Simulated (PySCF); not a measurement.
A structure optimised at PBE-D3(BJ)/def2-SVP, used in a PySCF frequency run:

```
B
H 1 1.2147
C 1 1.5471 2 123.35
H 3 1.1069 1 115.14 2 161.33
H 3 1.1070 4 111.59 1 133.24
H 3 1.1214 4 105.87 5 114.01
C 1 1.6051 2 115.32 3 -179.18
F 7 1.3580 1 113.39 2 43.89
F 7 1.3589 8 106.77 1 -127.88
F 7 1.3712 8 107.69 9 -114.58
```
Charge 0, spin multiplicity 1.

Question: Write its SMILES and formula.

Answer: CBC(F)(F)F, C2H4BF3

Question: What are its rotational constants (standard atomic weights)?

Answer: 5.1357, 2.5327, 2.4826 GHz
